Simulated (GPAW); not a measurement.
A self-consistent single point of CaZn2P2 (P-3m1, 5 atoms in the cell) with GPAW.

Level of theory: LDA (Perdew-Wang 92), GPAW PAW datasets LDA (gpaw-data 1.0.1) (plane waves; GPAW).

The change in words: lattice scaled by 0.98. Reference geometry:
```
Ca(ZnP)2
1.0
    4.01543     0.00000     0.00000
   -2.00772     3.47746     0.00000
    0.00000     0.00000     6.81288
Ca Zn P
1 2 2
Cartesian
  0.00000   0.00000   0.00000
  0.00000   2.31831   4.31446
  2.00772   1.15915   2.49842
  2.00772   1.15915   5.01598
  0.00000   2.31831   1.79690
```

Reference input (self-consistent single point, DFT LDA (Perdew-Wang 92), plane waves, GPAW PAW datasets LDA (gpaw-data 1.0.1)): mode = pw; ecut = 800 eV; xc = LDA; kpts = 8 8 4; mesh shift (steps) = 0 0 0; occupations.name = fermi-dirac; occupations.width = 0.05 eV; nbands = -6; convergence.bands = -4; symmetry.symmorphic = false; symmetry.tolerance = 0.0005; maxiter = 100. This run's input differs from it in these lines:

```diff
@@ -5,5 +5,5 @@
 atoms = Atoms(['Ca', 'Zn', 'Zn', 'P', 'P'],
-              cell=[[4.015430, 0.000000, 0.000000],
-                    [-2.007715, 3.477464, 0.000000],
-                    [0.000000, 0.000000, 6.812880]],
+              cell=[[3.935121, 0.000000, 0.000000],
+                    [-1.967561, 3.407915, 0.000000],
+                    [0.000000, 0.000000, 6.676622]],
               scaled_positions=[[0.000000, 0.000000, 0.000000],
```

Output, abridged:

```
     iter     time        total  log10-change:
                         energy   eigst   dens
iter:   1 --:--:--   -22.272666   +1.07
iter:   2 --:--:--   -22.618399   +0.56  -1.18
iter:   3 --:--:--   -22.074389   -0.27  -1.23
iter:   4 --:--:--   -22.107729   -0.78  -1.42
iter:   5 --:--:--   -22.038136   -0.88  -1.57
iter:   6 --:--:--   -22.062045   -1.40  -1.90
iter:   7 --:--:--   -22.014411   -2.01  -1.95
iter:   8 --:--:--   -22.013478   -2.50  -2.17
iter:   9 --:--:--   -22.012224c  -3.06  -2.65
iter:  10 --:--:--   -22.014648c  -2.79  -2.68
iter:  11 --:--:--   -22.011197c  -3.30  -2.64
iter:  12 --:--:--   -22.011361c  -3.71  -3.44
iter:  13 --:--:--   -22.011321c  -4.02  -3.48
   [... 2 lines left out ...]
iter:  16 --:--:--   -22.011179c  -4.94  -3.59
iter:  17 --:--:--   -22.011177c  -5.02  -3.68
iter:  18 --:--:--   -22.011173c  -5.55  -3.77
iter:  19 --:--:--   -22.011169c  -5.53  -3.88
iter:  20 --:--:--   -22.011166c  -5.91  -4.15c
iter:  21 --:--:--   -22.011166c  -6.12  -4.25c
iter:  22 --:--:--   -22.011165c  -6.58  -4.68c
iter:  23 --:--:--   -22.011165c  -6.98  -4.98c
iter:  24 --:--:--   -22.011165c  -7.03  -5.01c
iter:  25 --:--:--   -22.011165c  -7.29  -5.01c
iter:  26 --:--:--   -22.011165c  -7.62c -5.22c
Converged after 26 iterations.

Dipole moment: (-0.000000, -0.000000, -0.000000) |e|*Ang

Energy contributions relative to reference atoms: (reference = -134587.427877)

Kinetic:        +23.026160
Potential:      -14.348355
External:        +0.000000
XC:             -29.930331
Entropy (-ST):   -0.000032
Local:           -0.758623
SIC:             +0.000000
--------------------------
Free energy:    -22.011181
Extrapolated:   -22.011165

Showing only first 2 kpts
 Kpt  Band  Eigenvalues  Occupancy
  0    20      6.43134    1.99514
  0    21      6.43136    1.99513
  0    22      7.46164    0.00000
  0    23      8.12529    0.00000

  1    20      6.10640    1.99999
  1    21      6.10643    1.99999
  1    22      7.44358    0.00000
  1    23      8.63651    0.00000

Fermi level: 6.73217

Gap: 0.629 eV
Transition (v -> c):
   [... lines left out ...]
Direct gap: 1.030 eV
   [... lines left out ...]
Energy (eV): -22.011165

Forces in eV/Ang:
  0 Ca   -0.00000    0.00000    0.00000
  1 Zn    0.00000    0.00000    0.01956
  2 Zn    0.00000   -0.00000   -0.01956
  3 P    -0.00000   -0.00000    0.11824
  4 P     0.00000    0.00000   -0.11824

Stress tensor:
    -0.001357    -0.000000     0.000000
    -0.000000    -0.001357    -0.000000
     0.000000    -0.000000     0.000376
Stress (GPa, Voigt): [-0.2174 -0.2174  0.0602 -0.      0.     -0.    ]
```

The run converged in 26 iterations. GPAW prints stress with tension positive. Against the reference run the free energy falls by 16.0 meV/atom, the pressure goes from -4.48 to 0.12 GPa, the largest force goes from 0.087 to 0.118 eV/Å and the gap on the mesh goes from 0.711 to 0.629 eV.

The starting cell comes from a database of computed structures (which also holds hypothetical and non-ambient phases and stackings), without a prior relaxation at this level. For this run, on top of that: lattice scaled by 0.98.

Cost on one core of a shared machine: roughly 3 min.
